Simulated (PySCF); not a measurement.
Gas-phase reaction: AlH₃.NH₃ + 2 C₃H₆ (propylene) ⇌ Al(CH₃)₃ + (CH₃)₃N

Method: PySCF energies plus ideal-gas RRHO corrections (1 bar). † marks an energy on the PBE0/def2-TZVP geometry and frequencies; other levels use their own. CCSD(T) freezes the core. 6-31G* has spherical d functions here. All species are closed-shell singlets. B3LYP is the form with VWN-RPA correlation. Adducts (AlH₃.NH₃) have no counterpoise correction, and HF, PBE, BLYP, B3LYP and PBE0 lack dispersion. Methyl groups turn as free rotors in Al(CH₃)₃. AlH₃.NH₃: computed as isolated molecules; such fragments, hydroxides, amides, oligomers or adducts are transient or little studied in the gas. CCSD(T) isn't extrapolated to the basis-set limit. The harmonic model lacks anharmonicity and excited electronic states, which grow with temperature; levels with a mode under 35 cm⁻¹ are left out. Internal rotation in C₃H₆ (propylene), (CH₃)₃N is treated as a harmonic vibration of one conformer, which makes the entropy rough.

ΔH° and ΔS° at 298 K: B3LYP/6-31G* -100 kJ, -165 J/K; B3LYP/def2-TZVP† -77 kJ, -163 J/K; CCSD(T)/def2-SVP† -70 kJ, -163 J/K; M06-2X/def2-TZVP† -127 kJ, -163 J/K; PBE0/def2-QZVP† -115 kJ, -163 J/K.

Question: With the heat capacities included, give log10 K (1 bar) at 500, 1600, 1800, 2000, 2500 K from B3LYP/6-31G*, B3LYP/def2-TZVP†, CCSD(T)/def2-SVP†, M06-2X/def2-TZVP†, PBE0/def2-QZVP†.

Answer: 
```csv
T (K),B3LYP/6-31G*,B3LYP/def2-TZVP†,CCSD(T)/def2-SVP†,M06-2X/def2-TZVP†,PBE0/def2-QZVP†
500,1.7,-0.5,-1.3,4.7,3.5
1600,-5.7,-6.2,-6.5,-4.6,-5.0
1800,-6.1,-6.5,-6.8,-5.1,-5.4
2000,-6.4,-6.8,-7.0,-5.5,-5.8
2500,-6.9,-7.2,-7.4,-6.2,-6.4
```
